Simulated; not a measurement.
The density of states at the Fermi level in a series of structures.

Cell A: a supercell of 20 sites of TiN (rock salt, Fm-3m) with two empty N sites amid 6 Ti; the closest two of these centres are 3.0 Å apart; spin state with PBE: run without spin, k-point mesh 5×6×6.
```yaml
crystal:
  lattice:
    - [7.94547, 0.00000, 0.00000]
    - [1.70260, 4.91498, 0.00000]
    - [3.40520, 0.65533, 4.90405]
  atoms:
    - { symbol: Ti, position: [0.98730, 0.99558, 0.01100] }
    - { symbol: N, position: [0.30197, 0.10044, 0.24903] }
    - { symbol: Ti, position: [0.00642, 0.99998, 0.49660] }
    - { symbol: Ti, position: [0.19926, 0.41220, 0.00520] }
    - { symbol: Ti, position: [0.18564, 0.40560, 0.50044] }
    - { symbol: N, position: [0.49803, 0.49956, 0.75097] }
    - { symbol: Ti, position: [0.40000, 0.80000, 0.00000] }
    - { symbol: N, position: [0.69620, 0.90180, 0.25291] }
    - { symbol: Ti, position: [0.40000, 0.80000, 0.50000] }
    - { symbol: N, position: [0.70055, 0.90111, 0.74917] }
    - { symbol: Ti, position: [0.60074, 0.18780, 0.99480] }
    - { symbol: N, position: [0.90101, 0.29887, 0.24814] }
    - { symbol: Ti, position: [0.61436, 0.19440, 0.49956] }
    - { symbol: N, position: [0.89899, 0.30113, 0.75186] }
    - { symbol: Ti, position: [0.81270, 0.60442, 0.98900] }
    - { symbol: N, position: [0.09945, 0.69889, 0.25083] }
    - { symbol: Ti, position: [0.79358, 0.60002, 0.50340] }
    - { symbol: N, position: [0.10380, 0.69820, 0.74709] }
```

Cell B: a supercell of 20 sites of TiN (rock salt, Fm-3m) with one empty N site amid 6 Ti; an odd number of electrons; spin state with PBE: no moments, k-point mesh 5×6×6.
```xyz
19
Lattice="7.9455 0.0000 0.0000 1.7026 4.9150 0.0000 3.4052 0.6553 4.9040" Properties=species:S:1:pos:R:3 pbc="T T T"
Ti    -0.0056    -0.0129     0.0177
N      3.4218     0.6505     1.2244
Ti     1.7082     0.3405     2.4343
N      5.1092     0.9916     3.6722
Ti     2.2915     1.9473    -0.0099
Ti     3.8923     2.2672     2.4934
N      7.3779     2.9490     3.6780
Ti     4.4931     3.9898    -0.0347
N      7.9289     4.5922     1.2276
Ti     6.2592     4.3330     2.5019
N      9.6467     4.9064     3.6839
Ti     5.0915     0.9097    -0.0499
N      8.5067     1.6508     1.2212
Ti     6.8576     1.2529     2.4867
N     10.2083     1.9727     3.6978
Ti     7.4583     2.9754    -0.0414
N      2.8440     3.5918     1.2308
Ti     9.0591     3.2953     2.4619
N      4.5476     3.9253     3.6583
```

Cell C: TiN (rock salt, Fm-3m), 20 atoms in the cell, a perfect crystal on lattice vectors that match the other cells'; spin state with PBE: run without spin, k-point mesh 5×6×6 on the run's own vectors.

Cell D: a supercell of 20 sites of TiN (rock salt, Fm-3m) with one empty Ti site amid 6 N; spin state with PBE: run without spin, k-point mesh 5×6×6.
```yaml
crystal:
  lattice:
    - [7.94547, 0.00000, 0.00000]
    - [1.70260, 4.91498, 0.00000]
    - [3.40520, 0.65533, 4.90405]
  atoms:
    - { symbol: Ti, position: [0.01492, 0.00408, 0.98289] }
    - { symbol: N, position: [0.29565, 0.11172, 0.24230] }
    - { symbol: Ti, position: [0.01294, 0.99575, 0.49512] }
    - { symbol: N, position: [0.29806, 0.11295, 0.75625] }
    - { symbol: Ti, position: [0.20473, 0.42614, 0.98540] }
    - { symbol: N, position: [0.50194, 0.48705, 0.24375] }
    - { symbol: Ti, position: [0.21014, 0.40013, 0.49525] }
    - { symbol: N, position: [0.50435, 0.48828, 0.75770] }
    - { symbol: Ti, position: [0.40000, 0.80000, 0.00000] }
    - { symbol: N, position: [0.71092, 0.90006, 0.24368] }
    - { symbol: N, position: [0.70174, 0.89695, 0.74838] }
    - { symbol: Ti, position: [0.59527, 0.17386, 0.01460] }
    - { symbol: N, position: [0.90077, 0.30103, 0.24927] }
    - { symbol: Ti, position: [0.58986, 0.19987, 0.50475] }
    - { symbol: N, position: [0.89923, 0.29897, 0.75073] }
    - { symbol: Ti, position: [0.78508, 0.59592, 0.01711] }
    - { symbol: N, position: [0.09826, 0.70305, 0.25162] }
    - { symbol: Ti, position: [0.78706, 0.60425, 0.50488] }
    - { symbol: N, position: [0.08908, 0.69994, 0.75632] }
```

All numbers come from an electronic-structure code, plane waves with PAW, the program's default PAW set, cutoff 420 eV, 500 eV for r2SCAN. The structures are at rest with PBE, within the held lattices; other levels are single points on them. Neutral cells; Fermi-Dirac smearing of at most 0.05 eV in the solids, energies taken to zero width. The lattices are those relaxed with PBE, so at other levels the solids can be strained, which adds to the spread. The structures are the rest points that the relaxations reached, not proven lowest. No correction for cell size. A dispersion term ran beside these levels; it doesn't touch the electrons. Both spins, broadened by a Gaussian of 0.2 eV on the run's mesh.

Question: Give the density of states at the Fermi level (states/eV per atom) at the level r2SCAN, cell by cell.

Answer: 
```csv
system,r2SCAN
A,0.49
B,0.41
C,0.40
D,0.32
```

With r2SCAN the value is lowest for D and highest for A.

Question: How do the other levels compare?

Answer: 
| system | PBE |
|---|---|
| A | 0.51 |
| B | 0.42 |
| C | 0.42 |
| D | 0.33 |

With PBE the value is lowest for D and highest for A.
